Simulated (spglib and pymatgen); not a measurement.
Space group I4mm (No. 107); a = 4.2267 Å, b = 4.2267 Å, c = 10.6236 Å, α = 90.00°, β = 90.00°, γ = 90.00°

| atom | site | symmetry | x | y | z |
|---|---|---|---|---|---|
| Ce | 2a | 4mm | 0.0000 | 0.0000 | 0.9840 |
| Al | 2a | 4mm | 0.0000 | 0.0000 | 0.3927 |
| Al | 4b | 2mm. | 0.0000 | 0.5000 | 0.2347 |
| Cu | 2a | 4mm | 0.0000 | 0.0000 | 0.6181 |

In the conventional cell, repeated periodically, the Ce atom at (0.0000, 0.0000, 0.9840) of the first cell is removed; no atom relaxes.

**Question.** Which space group has the crystal after this change?

**Answer.** Tetragonal, point group 4mm (order 8, from 8), Pearson symbol tP9. Sites in one of the equivalent settings:

Space group P4mm (No. 99); a = b = 4.227 Å, c = 10.624 Å, α = β = γ = 90.00°

```tsv
atom	site	symmetry	x	y	z
Ce	1b	4mm	0.5000	0.5000	0.4840
Al	1a	4mm	0.0000	0.0000	0.3927
Al	2c	2mm.	0.0000	0.5000	0.2347
Cu	1b	4mm	0.5000	0.5000	0.1181
Al	1b	4mm	0.5000	0.5000	0.8927
Al	2c	2mm.	0.0000	0.5000	0.7347
Cu	1a	4mm	0.0000	0.0000	0.6181
```

Coordinates from mp-1069443 of the Materials Project (computed, not measured). Analysis: spglib and pymatgen, 0.01 Å.
